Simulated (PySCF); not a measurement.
Gas-phase reaction: 2 CuH + Br2 → 2 CuBr + 2 H

Method: PySCF energies plus ideal-gas RRHO corrections (1 bar). † marks an energy on the PBE0/def2-TZVP geometry and frequencies; other levels use their own. CCSD(T) freezes the core. 6-31G* has spherical d functions here. Open shells (unrestricted): H (multiplicity 2); the rest are closed-shell singlets. B3LYP is the form with VWN-RPA correlation. Br, Cu: all electrons, no relativistic terms. CCSD(T) isn't extrapolated to the basis-set limit; its ΔH°(298 K) is -0.1 kJ in def2-SVP and 55.2 kJ in def2-TZVPP. The harmonic model lacks anharmonicity and excited electronic states, which grow with temperature; levels with a mode under 35 cm⁻¹ are left out. Warning, large T1 diagnostic: CuBr, CuH (CCSD(T)/def2-SVP†).

ΔH° and ΔS° at 298 K: B3LYP/6-31G* 17 kJ, 86 J/K; B3LYP/def2-TZVP† 96 kJ, 89 J/K; CCSD(T)/def2-SVP† 0 kJ, 89 J/K.

**Question.** With the heat capacities included, give log10 K (1 bar) at 500, 600, 1000, 1200, 2500 K from B3LYP/6-31G*, B3LYP/def2-TZVP†, CCSD(T)/def2-SVP†.

**Answer.** 
| T (K) | B3LYP/6-31G* | B3LYP/def2-TZVP† | CCSD(T)/def2-SVP† |
|---|---|---|---|
| 500 | 2.8 | -5.3 | 4.8 |
| 600 | 3.2 | -3.6 | 4.8 |
| 1000 | 4.1 | 0.1 | 5.1 |
| 1200 | 4.4 | 1.0 | 5.2 |
| 2500 | 5.2 | 3.6 | 5.6 |
